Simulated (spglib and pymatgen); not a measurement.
## HfZrS6 in Pm

```cif
data_HfS6Zr
_chemical_formula_sum 'Zr1 Hf1 S6'
_space_group_name_H-M_alt 'Pm'
_space_group_IT_number 6
_space_group_name_Hall 'P -2y'
_cell_length_a 5.15561
_cell_length_b 3.62550
_cell_length_c 9.20416
_cell_angle_alpha 90.000
_cell_angle_beta 96.822
_cell_angle_gamma 90.000
loop_
_space_group_symop_operation_xyz
  'x, y, z'
  'x, -y, z'
loop_
_atom_site_label
_atom_site_type_symbol
_atom_site_symmetry_multiplicity
_atom_site_Wyckoff_symbol
_atom_site_fract_x
_atom_site_fract_y
_atom_site_fract_z
_atom_site_occupancy
Zr1 Zr 1 a 0.28180 0.00000 0.65050 1
Hf1 Hf 1 b 0.71820 0.50000 0.34890 1
S1 S 1 b 0.51780 0.50000 0.82290 1
S2 S 1 a 0.48180 0.00000 0.17970 1
S3 S 1 b 0.11830 0.50000 0.82250 1
S4 S 1 a 0.88290 0.00000 0.17970 1
S5 S 1 b 0.23870 0.50000 0.44560 1
S6 S 1 a 0.76060 0.00000 0.55010 1
```

Task: Describe the stacking of atomic layers parallel to (100) and the surface mesh of an ideal cut.

Result: Surface mesh 3.625 Å × 9.204 Å, angle 90.0°, area 33.37 Å². The stacking repeats (up to a lateral shift) every 5.119 Å. Layers (atoms within 0.1 Å grouped), per mesh:

| layer | height (Å) | atoms | gap to next (Å) |
|---|---|---|---|
| 1 | 0.00 | S | 0.62 |
| 2 | 0.62 | S | 0.22 |
| 3 | 0.84 | Zr | 1.02 |
| 4 | 1.86 | S | 0.18 |
| 5 | 2.05 | S | 1.03 |
| 6 | 3.07 | Hf | 0.22 |
| 7 | 3.29 | S | 0.63 |
| 8 | 3.91 | S | 1.21 |

The structure is the DFT-relaxed one (GGA, GGA+U or r2SCAN) of Materials Project entry mp-1224121. Analysis: spglib and pymatgen, 0.01 Å.
